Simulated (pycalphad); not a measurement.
## Effect of Ti content in Mn-Ti

Source of the numbers: pycalphad with the COST 507 light-alloy database (1999); pressure 1 atm. These are 1990s assessments: newer ones move some temperatures and phases. Amounts are mole fractions of atoms. Diffusion is slow at the low end, where real alloys seldom reach equilibrium.

```
alloy              liquidus (K)  first solid  solidus (K)                  phases at 700 K
-----------------  ------------  -----------  -----------  -------------------------------
Mn-31.7Ti (at.%)           1595    LAVES_C14         1561    LAVES_C14 0.97, CBCC_A12 0.03
Mn-47.55Ti (at.%)          1565    LAVES_C14         1500  ALPHA_TIMN 0.84, LAVES_C14 0.16
Mn-63.4Ti (at.%)           1469       BCC_A2         1456     ALPHA_TIMN 0.73, HCP_A3 0.27
```

Database names, with the compositions (at.%) that they take in these runs: LAVES_C14: Mn 60-68 Ti 32-40; ALPHA_TIMN: Mn 50 Ti 50. BCC_A2 is bcc; HCP_A3 is hcp; CBCC_A12 is α-Mn.
